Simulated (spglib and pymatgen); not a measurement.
An unreduced description of a crystal follows.

```
CELL_PARAMETERS angstrom
     -1.36856    -4.96367    -4.98847
     -0.71977    -6.10864     6.27573
     -5.35854    -5.83829    -3.02358
ATOMIC_POSITIONS crystal
  Co 0.81964 0.46467 0.76492
  Co 0.67978 0.96467 0.76492
  Co 0.83096 0.61585 0.11374
  Co 0.97082 0.11585 0.11374
  Sn 0.47489 0.63521 0.09438
  Sn 0.36561 0.13521 0.09438
  Sn 0.17571 0.44531 0.78428
  Sn 0.28499 0.94531 0.78428
  Y  0.25845 0.24102 0.48857
  Y  0.79367 0.74102 0.48857
  Y  0.39215 0.83950 0.39009
  Y  0.85693 0.33950 0.39009
```

Problem. Find the space group, the conventional cell and the occupied Wyckoff positions.

Solution. Orthorhombic, point group mmm, Pearson symbol oP12; the primitive cell holds 12 atoms. Sites, in one of the equivalent choices of origin:

Space group Pnma (No. 62); a = 7.169 Å, b = 4.533 Å, c = 7.528 Å, α = 90.00°, β = 90.00°, γ = 90.00°

```tsv
atom	site	symmetry	x	y	z
Y	4c	.m.	0.4824	0.2500	0.2992
Co	4c	.m.	0.1801	0.2500	0.5756
Sn	4c	.m.	0.1954	0.7500	0.4051
```

Coordinates from mp-1095491 of the Materials Project (computed, not measured). Analysis: spglib and pymatgen, 0.01 Å.
